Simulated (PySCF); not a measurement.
Gas-phase reaction: 2 InH₂Cl → InCl₂ + InH + 3 H

Method: PySCF energies (xtb for GFN2) plus ideal-gas RRHO corrections (1 bar). † marks an energy on the PBE0/def2-TZVP geometry and frequencies; other levels use their own. MP2 freezes the core. Open shells (unrestricted): InCl₂ (multiplicity 2), H (multiplicity 2); the rest are closed-shell singlets. GFN2 has no spin-polarisation term. In: scalar-relativistic def2 core potential, no spin-orbit coupling. InH₂Cl, InCl₂, InH: computed as isolated molecules; such fragments, hydroxides, amides, oligomers or adducts are transient or little studied in the gas. MP2 isn't extrapolated to the basis-set limit; its ΔH°(298 K) is 679.5 kJ in def2-SVP and 704.0 kJ in def2-TZVPP. The harmonic model lacks anharmonicity and excited electronic states, which grow with temperature; levels with a mode under 35 cm⁻¹ are left out. Soft modes under 120 cm⁻¹ make the harmonic entropy rough for InCl₂.

ΔH° and ΔS° at 298 K: GFN2-xTB 743 kJ, 318 J/K; HF/def2-TZVP† 555 kJ, 313 J/K; M06-2X/def2-TZVP† 713 kJ, 313 J/K; MP2/def2-SVP† 679 kJ, 313 J/K; PBE/def2-SVP 681 kJ, 314 J/K; PBE/def2-TZVP† 691 kJ, 313 J/K.

Q: With the heat capacities included, give log10 K (1 bar) at 500, 800, 1000, 1400, 2000 K from GFN2-xTB, HF/def2-TZVP†, M06-2X/def2-TZVP†, MP2/def2-SVP†, PBE/def2-SVP, PBE/def2-TZVP†.

A: 
| T (K) | GFN2-xTB | HF/def2-TZVP† | M06-2X/def2-TZVP† | MP2/def2-SVP† | PBE/def2-SVP | PBE/def2-TZVP† |
|---|---|---|---|---|---|---|
| 500 | -60.9 | -41.4 | -57.9 | -54.4 | -54.5 | -55.6 |
| 800 | -31.5 | -19.4 | -29.7 | -27.5 | -27.5 | -28.3 |
| 1000 | -21.6 | -12.0 | -20.2 | -18.5 | -18.5 | -19.1 |
| 1400 | -10.4 | -3.5 | -9.4 | -8.1 | -8.2 | -8.6 |
| 2000 | -2.0 | 2.9 | -1.2 | -0.4 | -0.4 | -0.7 |
